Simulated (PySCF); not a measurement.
Constitutional and geometric isomers with formula C2H3BO. Isolated molecules, 0 K electronic values unless said otherwise. One relaxed conformer stands for each flexible species; it need not be the lowest. Strings in code marks are SMILES.

The numbers are results of PBE-D3(BJ)/def2-TZVP (PySCF), not measurements. All candidates: neutral, multiplicity 1. Delta-SCF ions had no search for a lower state. Excitations are Tamm–Dancoff values on a coarser integration grid. The basis has no diffuse functions, so Rydberg states are missing or too high.

The vertical ionisation energy (Delta-SCF) is 8.62 eV, the HOMO–LUMO gap is 2.42 eV and the S1 excitation (TDA) comes out as 2.49 eV.

### Question
Name which member has these values.
(A) `OB1C=C1` (H–O–B–C torsion 180°)
(B) `B1[C@@H]2O[C@H]12`
(C) `B=C=CO`
(D) `C=C=BO`

### Answer
C, `B=C=CO`. The others give `OB1C=C1` (H–O–B–C torsion 180°): 9.87 eV, 4.95 eV, 5.25 eV; `C=C=BO`: 8.00 eV, 2.08 eV, 2.20 eV; `B1[C@@H]2O[C@H]12`: 9.23 eV, 3.85 eV, 4.68 eV
